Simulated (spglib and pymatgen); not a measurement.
```
VCd2BiO6
1.0
    4.44909    -5.76749     0.00000
    4.44909     5.76749     0.00000
    0.00000     0.00000     5.73933
V Cd Bi O
2 4 2 12
Cartesian
  4.44909  -3.87091   2.76108
  4.44909   3.87091   5.63074
  1.83480   1.31314   5.64027
  7.06338  -1.31314   2.77060
  7.06338   1.31314   5.64027
  1.83480  -1.31314   2.77060
  4.44909  -1.09421   5.60687
  4.44909   1.09421   2.73720
  5.86052  -3.22587   3.58301
  3.03766   3.22587   0.71334
  3.03766  -3.22587   3.58301
  5.86052   3.22587   0.71334
  3.07459   0.02399   4.17984
  5.82359  -0.02399   1.31017
  5.82359   0.02399   4.17984
  3.07459  -0.02399   1.31017
  4.44909  -3.38702   1.05718
  4.44909   3.38702   3.92685
  4.44909  -5.59250   2.73864
  4.44909   5.59250   5.60830
```

Task: Compute the reciprocal basis b1, b2, b3 (a_i·b_j = 2π δ_ij).

Result: rows in 1/Å:
```
 0.7061  -0.5447   0.0000
 0.7061   0.5447   0.0000
 0.0000   0.0000   1.0948
```

Zone volume 0.8422 Å⁻³.

Task: Reduce the Γ-centred 6×6×6 Monkhorst–Pack mesh by symmetry and time reversal: how many points are left?

Result: 52 of 216.

The structure is the DFT-relaxed one (GGA, GGA+U or r2SCAN) of Materials Project entry mp-1207861. By spglib and pymatgen, symprec 0.01 Å.
